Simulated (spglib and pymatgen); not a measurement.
Simulated powder pattern, Co Kα, λ = 1.79026 Å (kinematic, ideal powder, no thermal factors, no anomalous dispersion; the 14 strongest lines at most, above 1 %, up to 2θ = 90°):

```tsv
2θ (°)	I/Imax (%)
20.31	6.2
26.38	9.1
39.50	31
40.47	100
41.29	11
49.78	42
54.95	9.6
58.46	13
65.33	15
66.60	11
73.05	13
74.72	12
80.28	11
87.01	23
```

Question: To which candidate does the pattern belong?
(A) CeSiGePd2, I4mm (No. 107), a = b = 4.2538 Å, c = 10.1562 Å, α = β = γ = 90.00°
(B) CeSiGeRh2, I4mm (No. 107), a = b = 4.1349 Å, c = 10.3043 Å, α = β = γ = 90.00°
(C) CeCu2SiGe, I4mm (No. 107), a = b = 4.1284 Å, c = 9.9854 Å, α = β = γ = 90.00°
(D) CeCuSi2Pd, I-4m2 (No. 119), a = b = 4.1459 Å, c = 9.9640 Å, α = β = γ = 90.00°

Answer: A, CeSiGePd2, I4mm (No. 107), a = b = 4.2538 Å, c = 10.1562 Å, α = β = γ = 90.00°

Other candidates: CeCuSi2Pd, DFT-relaxed, Materials Project mp-1226625; CeSiGeRh2, DFT-relaxed, Materials Project mp-1226517; CeCu2SiGe, DFT-relaxed, Materials Project mp-1226656.

Coordinates from mp-1226545 of the Materials Project (computed, not measured). By spglib and pymatgen, symprec 0.01 Å.
